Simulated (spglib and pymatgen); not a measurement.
Space group Pm-3m (No. 221); a = b = c = 4.0716 Å, α = β = γ = 90.00°

```tsv
atom	site	symmetry	x	y	z
Li	1a	m-3m	0.0000	0.0000	0.0000
Ga	3c	4/mm.m	0.0000	0.5000	0.5000
```

### Question
Decompose the zone-centre vibrations into irreducible representations and say which are IR or Raman active.

### Answer
Point group m-3m, 4 atoms in the primitive cell, 12 modes. Γ = 3T1u + T2u. Acoustic: T1u. IR active: 2T1u. Raman active: none. Silent: T2u. (Labels as in phonopy's character tables, standard setting.)

Coordinates from mp-863257 of the Materials Project (computed, not measured). Worked out with spglib and pymatgen to 0.01 Å.
